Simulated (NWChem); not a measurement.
A series in which one site is exchanged, each optimised at PBE0/def2-SVP with NWChem, gas phase unless a solvent is named. All stand in one matching conformer (torsions within 35°), which need not be the lowest. For some, no frequency run checked for a minimum. def2 effective core potentials on Cd, Te, I; no spin-orbit coupling.

A: C[O][Mg][I] (CH$_{3}$IMgO; site = Mg)
B: CO[Te]I (CH3IOTe; site = Te)
C: [Cd]([I])[O]C (CH3CdIO; site = Cd)
D: C[O][Zn][I] (CH$_{3}$IOZn; site = Zn)

```
quantity                                               A      B    C     D
--------------------------------------------------  ----  -----  ---  ----
dipole (D), PBE0/def2-SVP                           1.26   1.59  ___  1.18
orbital gap (eV), PBE0/def2-SVP                     5.82   3.54  ___  5.95
static polarisability, PBE/def2-SVPD (bohr³)        82.0  101.2  ___  82.5
lowest singlet excitation, PBE/def2-SVPD, TDA (eV)  3.72   2.05  ___  3.83
```

Q: Complete the blanks.

A: 
- dipole (D), PBE0/def2-SVP, C: 1.22
- orbital gap (eV), PBE0/def2-SVP, C: 5.31
- static polarisability, PBE/def2-SVPD (bohr³), C: 92.8
- lowest singlet excitation, PBE/def2-SVPD, TDA (eV), C: 3.23
